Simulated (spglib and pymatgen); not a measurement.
**CaH₄SO₆: one structure**

Here is the system:

```xyz
24
Lattice="3.2053 -7.5428 0.0000 3.2053 7.5428 0.0000 -2.3658 0.0000 5.2563" Properties=species:S:1:pos:R:3 pbc="T T T"
Ca     1.4310    -2.5657     3.9423
Ca     2.6139     2.5657     1.3141
H      4.5686    -0.1008     0.4731
H     -0.5237     0.1008     4.7832
H      0.6592    -0.1008     2.1550
H      3.3857     0.1008     3.1013
H     -0.1536     1.3585     3.9020
H      4.1985    -1.3585     1.3543
H      3.0156     1.3585     3.9825
H      1.0293    -1.3585     1.2739
S      1.4310     4.9563     3.9423
S      2.6139    -4.9563     1.3141
O      3.7626    -1.7416     3.0708
O      0.2823     1.7416     2.1856
O     -0.9006    -1.7416     4.8138
O      4.9455     1.7416     0.4426
O      1.6971    -4.1091     2.1275
O      2.3478     4.1091     3.1288
O      3.5307    -4.1091     0.5007
O      0.5142     4.1091     4.7557
O      3.1596     1.0557     3.0534
O      0.8853    -1.0557     2.2029
O     -0.2976     1.0557     4.8311
O      4.3425    -1.0557     0.4252
```

Question: What is the symmetry of this crystal? Give space group, standard cell and sites.

Answer: Monoclinic, point group 2/m, Pearson symbol mS48; the primitive cell holds 24 atoms. Sites, in one of the equivalent choices of origin:

Space group C2/c (No. 15); a = 6.411 Å, b = 15.086 Å, c = 5.764 Å, α = γ = 90.00°, β = 114.23°

| atom | site | symmetry | x | y | z |
|---|---|---|---|---|---|
| Ca | 4e | 2 | 0.0000 | 0.3299 | 0.2500 |
| H | 8f | 1 | 0.2541 | 0.0067 | 0.4100 |
| H | 8f | 1 | 0.2500 | 0.0900 | 0.2424 |
| S | 4e | 2 | 0.0000 | 0.1714 | 0.7500 |
| O | 8f | 1 | 0.3025 | 0.3845 | 0.0842 |
| O | 8f | 1 | 0.0859 | 0.2276 | 0.5952 |
| O | 8f | 1 | 0.2928 | 0.0700 | 0.4191 |

Structure: Materials Project mp-23690, relaxed with DFT. Analysis: spglib and pymatgen, 0.01 Å.
